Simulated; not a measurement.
The program is run on GeRh (P6_3/mmc, 4 atoms in the cell), and the run fails. The aim is a self-consistent single point with DFT, PBE, plane waves, default PAW files.

This input was run:

Input for the program:
```yaml
crystal:
  lattice:
    - [3.83777600, 0.00000000, 0.00000000]
    - [-1.91888800, 3.32361100, 0.00000000]
    - [0.00000000, 0.00000000, 5.34892000]
  atoms:
    - { symbol: Rh, position: [0.00000000, 0.00000000, 0.00000000] }
    - { symbol: Rh, position: [0.00000000, 0.00000000, 0.50000000] }
    - { symbol: Ge, position: [0.33333300, 0.66666700, 0.25000000] }
    - { symbol: Ge, position: [0.66666700, 0.33333300, 0.75000000] }
basis:
  ecutwfc: 65.0
kpoints:
  mp_grid:
    grid: [7, 7, 4]
hamiltonian:
  xc: pbe
  pseudopotentials:
    kind: paw
scf:
  occupations:
    method: fermi_dirac
    width: 0.1
output:
  forces: true
  eigenvalues: true
  stress: true
```

The program printed (abridged):

```
SCF iter   1: F=—  HF=-20219.989785 eV  |F-HF|=—  |Δ(HF+E_count)|=         —  Δρ=2.11e0  dr2=1.99e3  ethr=1.77e-3  ⟨swp⟩=1.0  Hψ=1964  notcnv=0
all-band conjugate gradients solve this SCF's bands
preconditioner: auto → LDOS
SCF iter   2: F=—  HF=-18784.722008 eV  |F-HF|=—  |Δ(HF+E_count)|=    1.44e3  Δρ=2.82e-1  dr2=4.16e1  ethr=1.77e-3  ⟨swp⟩=5.6  Hψ=4975  notcnv=0  defer=9
   [... lines left out ...]
SCF iter   7: F=—  HF=-18757.844543 eV  |F-HF|=—  |Δ(HF+E_count)|=   3.64e-4  Δρ=9.70e-5  dr2=9.62e-6  ethr=1.35e-6  ⟨swp⟩=1.6  Hψ=1094  notcnv=0  defer=106
SCF iter   8: F=—  HF=-18757.826063 eV  |F-HF|=—  |Δ(HF+E_count)|=   1.85e-2  Δρ=3.61e-5  dr2=7.94e-7  ethr=1.55e-8  ⟨swp⟩=2.3  Hψ=1800  notcnv=0  defer=106
SCF iter   9: F=-18757.826063 eV  HF=-18757.826063 eV  |F-HF|=1.88e-9  |Δ(HF+E_count)|=   3.11e-8  Δρ=3.32e-6  dr2=9.13e-9  ethr=1.61e-10  ⟨swp⟩=8.8  Hψ=4166  notcnv=0
Error: refused after 9 iterations: one_centre_occupation = 2.35e0 (threshold 2.00e0); read on the Ge atom at site 3 (counted from 0), in its partial waves of l = 0. The loop had accepted its state. The figure is how many electrons the atom's PAW partial-wave expansion lays in one spin orbital inside its sphere. Of a state that the partial waves describe, at an atom whose sphere does not reach far into another's, it is at most what a level can hold: about one, and more with the corrected tetrahedra; the threshold leaves room over one. Most likely the run has filled a ghost state, a level that the dataset's projectors bind and the atom lacks (a dataset that is sound under one [...]
```

Q: Find the mistake and give the fix.

A: The fault is a basis or grid far too coarse for these potentials. Far below the cutoff that the potentials were made for, the basis cannot represent the orbitals near the nuclei, and energies, forces and above all the stress go wrong. To fix it, restore the cutoff that the potentials need and check convergence. The run ended without a result after 9 iterations.

The sound input it was made from differs as follows (other fixes are possible):
```diff
-  ecutwfc: 65.0
+  ecutwfc: 420.0
```

With that input, the run converged in 7 iterations: free energy E − TS (on the zero of these files) -21397.3994 eV; Fermi level (on the code's own zero) 14.41 eV; pressure -5.24 GPa (DFT, PBE, plane waves, default PAW files).

On the sound input: the starting cell was generated: these elements placed on a structure prototype, without a prior relaxation; it need not be a known phase or ordering of this composition. Spin polarisation is off. With a pressure of about -5 GPa the cell is away from its equilibrium volume at this level. The program's pressure includes its estimate of the finite-basis (Pulay) stress.
